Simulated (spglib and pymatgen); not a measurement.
```
Tb2MnNiO6
1.0
    5.29363     0.00000     0.00000
    0.00000     5.60573     0.00000
   -5.24521     0.00000     7.59772
Tb Mn Ni O
4 2 2 12
Direct
  0.76976   0.57000   0.25106
  0.23024   0.43000   0.74894
  0.23024   0.07000   0.24894
  0.76976   0.93000   0.75106
  0.50000   0.50000   0.50000
  0.50000   0.00000   0.00000
  0.00000   0.00000   0.50000
  0.00000   0.50000   0.00000
  0.25908   0.70750   0.94396
  0.74092   0.29250   0.05604
  0.74092   0.20750   0.55604
  0.25908   0.79250   0.44396
  0.63697   0.96558   0.24257
  0.36303   0.03442   0.75743
  0.36303   0.46558   0.25743
  0.63697   0.53442   0.74257
  0.15098   0.31105   0.44816
  0.84902   0.68895   0.55184
  0.84902   0.81105   0.05184
  0.15098   0.18895   0.94816
```

Task: Compute the reciprocal basis b1, b2, b3 (a_i·b_j = 2π δ_ij).

Result: rows in 1/Å:
```
1.1869  0.0000  0.8194
0.0000  1.1209  0.0000
0.0000  0.0000  0.8270
```

Zone volume 1.100 Å⁻³.

Task: How many irreducible k-points remain of a Γ-centred 8×6×5 mesh, with time reversal?

Result: 84 of 240.

The structure is the DFT-relaxed one (GGA, GGA+U or r2SCAN) of Materials Project entry mp-573037. Worked out with spglib and pymatgen to 0.01 Å.
